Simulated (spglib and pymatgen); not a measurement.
## LaAsS: a form to analyse

The cell below is in an arbitrary setting: basis, origin, orientation and order of atoms are not standard.

```xyz
12
Lattice="0.0000 3.9773 4.0750 17.7883 0.0000 0.0000 17.7883 3.9773 0.0000" Properties=species:S:1:pos:R:3 pbc="T T T"
As    20.4641     4.9823     2.4490
As    20.3748     2.9936     0.8463
As    11.5699     4.9823     2.8838
As    29.2689     2.9936     0.4115
La     8.9193     2.9936     2.5953
La     5.2371     1.0050     0.5579
La    14.1312     1.0050     0.7000
La    17.8134     2.9936     2.7375
S      8.2227     1.0050     0.5703
S     17.1168     1.0050     0.6875
S      5.9337     2.9936     2.6078
S     14.8278     2.9936     2.7250
```

Task: Determine the space group and list the independent atoms.

Result: Orthorhombic, point group mmm, Pearson symbol oP12; the primitive cell holds 12 atoms. Sites, in one of the equivalent choices of origin:

Space group Pnma (No. 62); a = 17.788 Å, b = 3.977 Å, c = 4.075 Å, α = 90.00°, β = 90.00°, γ = 90.00°

```json
[
 {"atom": "La", "site": "4c", "symmetry": ".m.", "x": "0.1465", "y": "0.2500", "z": "0.7674"},
 {"atom": "As", "site": "4c", "symmetry": ".m.", "x": "0.0025", "y": "0.2500", "z": "0.3033"},
 {"atom": "S", "site": "4c", "symmetry": ".m.", "x": "0.1857", "y": "0.7500", "z": "0.2644"}
]
```

The structure is the DFT-relaxed one (GGA, GGA+U or r2SCAN) of Materials Project entry mp-1103471. Analysis: spglib and pymatgen, 0.01 Å.
